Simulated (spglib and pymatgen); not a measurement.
Space group Pnma (No. 62); a = 15.428 Å, b = 11.610 Å, c = 7.450 Å, α = β = γ = 90.00°

| atom | site | symmetry | x | y | z |
|---|---|---|---|---|---|
| K | 4c | .m. | 0.0344 | 0.7500 | 0.4793 |
| K | 4a | -1 | 0.0000 | 0.0000 | 0.0000 |
| Cd | 8d | 1 | 0.2439 | 0.5979 | 0.1598 |
| Cd | 4c | .m. | 0.2023 | 0.2500 | 0.2301 |
| Te | 4c | .m. | 0.3641 | 0.2500 | 0.4254 |
| Te | 4c | .m. | 0.1453 | 0.2500 | 0.8685 |
| Te | 8d | 1 | 0.1339 | 0.0329 | 0.3858 |

Q: Do the factor-group analysis of the Γ-point phonons.

A: Point group mmm, 36 atoms in the primitive cell, 108 modes. Γ = 14Ag + 10B1g + 14B2g + 10B3g + 13Au + 17B1u + 13B2u + 17B3u. Acoustic: B1u + B2u + B3u. IR active: 16B1u + 12B2u + 16B3u. Raman active: 14Ag + 10B1g + 14B2g + 10B3g. Silent: 13Au. (Labels as in phonopy's character tables, standard setting.)

Q: Which tensor components does the point group allow?

A: 
```
Quantity                                                                                Value
------------------------  -------------------------------------------------------------------
Point group                                                                               mmm
Centre of inversion                                                                       yes
Chiral (Sohncke) group                                                                     no
Spontaneous polarisation                                                            forbidden
Dielectric tensor                                       3 independent; non-zero ε11, ε22, ε33
Piezoelectric tensor                                                                 all zero
Elastic tensor            9 independent; non-zero C11, C12, C13, C22, C23, C33, C44, C55, C66
```

(Cartesian frame: a along x, b in the xy plane; Voigt indices.)

Structure: Materials Project mp-18531, relaxed with DFT. Worked out with spglib and pymatgen to 0.01 Å.
